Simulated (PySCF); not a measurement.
Highest occupied level (eV) of eight compounds of closed-shell metals: PBE beside ωB97X, computed with PySCF for isolated molecules in the bases named; differences from unrounded values. The eight are the first of their class met in an unordered collection, after screening for sound electronic states; none was chosen by its value. Each molecule has one DFT geometry for both levels.

```json
[
 {"molecule": "Al(Me)(OH)2(SH2) (CH7AlO2S), SMILES S.[CH3][Al]([OH])[OH] (of its parts, which are bonded in the computed structure), neutral, multiplicity 1", "basis": "def2-TZVP", "ωB97X": "-10.07"},
 {"molecule": "AlFGeH₄O, SMILES [Al]([GeH3])([OH])[F]", "basis": "def2-TZVP", "ωB97X": "-10.65"},
 {"molecule": "C2H5AlBrN, SMILES C=[CH][Al]([NH2])[Br]", "basis": "def2-TZVP", "ωB97X": "-10.02"},
 {"molecule": "Be(SMe)(GeH3) (CH6BeGeS), SMILES C[S][Be][GeH3]", "basis": "def2-TZVP", "ωB97X": "-9.56"},
 {"molecule": "Zn(OMe)(SH) (CH₄OSZn), SMILES [Zn]([SH])[O]C", "basis": "def2-TZVP", "ωB97X": "-9.85"},
 {"molecule": "Al(F)(Me)(SiH3) (CH6AlFSi), SMILES [CH3][Al]([F])[SiH3]", "basis": "def2-TZVP", "ωB97X": "-9.89"},
 {"molecule": "CH₅AlAsF, SMILES [CH3][Al]([F])[AsH2]", "basis": "def2-TZVP", "ωB97X": "-9.41"},
 {"molecule": "Al(F)(OMe)(SiH3) (CH₆AlFOSi), SMILES [O](C)[Al]([F])[SiH3]", "basis": "def2-TZVP", "ωB97X": "-10.68"}
]
```

Question: Estimate the PBE values and say how PBE differs from ωB97X over the set. (An estimate is asked for; the answer gives what the named calculation found.)

Answer: 
```csv
molecule,PBE,difference
"Al(Me)(OH)2(SH2) (CH7AlO2S), SMILES S.[CH3][Al]([OH])[OH] (of its parts, which are bonded in the computed structure), neutral, multiplicity 1",-6.26,3.81
"AlFGeH₄O, SMILES [Al]([GeH3])([OH])[F]",-7.23,3.42
"C2H5AlBrN, SMILES C=[CH][Al]([NH2])[Br]",-6.18,3.83
"Be(SMe)(GeH3) (CH6BeGeS), SMILES C[S][Be][GeH3]",-6.09,3.47
"Zn(OMe)(SH) (CH₄OSZn), SMILES [Zn]([SH])[O]C",-6.04,3.81
"Al(F)(Me)(SiH3) (CH6AlFSi), SMILES [CH3][Al]([F])[SiH3]",-6.49,3.40
"CH₅AlAsF, SMILES [CH3][Al]([F])[AsH2]",-6.17,3.24
"Al(F)(OMe)(SiH3) (CH₆AlFOSi), SMILES [O](C)[Al]([F])[SiH3]",-6.88,3.80
```
PBE lies below ωB97X in 0 and above it in 8 of the eight; the mean signed difference is 3.60 and the largest 3.83 eV.
